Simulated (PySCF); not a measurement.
Gas-phase reaction: Ga2H6 + 2 GaH + 4 Cl → 4 GaH2Cl

Computed with PySCF and rigid-rotor harmonic-oscillator thermochemistry at 1 bar. † marks an energy on the PBE0/def2-TZVP geometry and frequencies. MP2 freezes the core. Open shells (unrestricted): Cl (multiplicity 2, electronic degeneracy 6); the rest are closed-shell singlets. Spin-orbit splitting is ignored; it lowers the true energy and changes the entropy of Cl. B3LYP is the form with VWN-RPA correlation. Ga: all electrons, no relativistic terms. Ga2H6, GaH, GaH2Cl: computed as isolated molecules; such fragments, hydroxides, amides, oligomers or adducts are transient or little studied in the gas. MP2 isn't extrapolated to the basis-set limit; its ΔH°(298 K) is -1366.0 kJ in def2-SVP and -1436.1 kJ in def2-TZVPP. The harmonic model lacks anharmonicity and excited electronic states, which grow with temperature; levels with a mode under 35 cm⁻¹ are left out.

ΔH° and ΔS° at 298 K: B3LYP/def2-TZVP† -1299 kJ, -311 J/K; M06-2X/def2-TZVP† -1396 kJ, -311 J/K; MP2/def2-SVP† -1366 kJ, -311 J/K.

With the heat capacities included, give log10 K (1 bar) at 500, 600, 800, 1000, 1400 K from B3LYP/def2-TZVP†, M06-2X/def2-TZVP†, MP2/def2-SVP†.


```tsv
T (K)	B3LYP/def2-TZVP†	M06-2X/def2-TZVP†	MP2/def2-SVP†
500	119.4	129.5	126.3
600	96.7	105.1	102.5
800	68.3	74.6	72.7
1000	51.2	56.3	54.7
1400	31.7	35.3	34.2
```
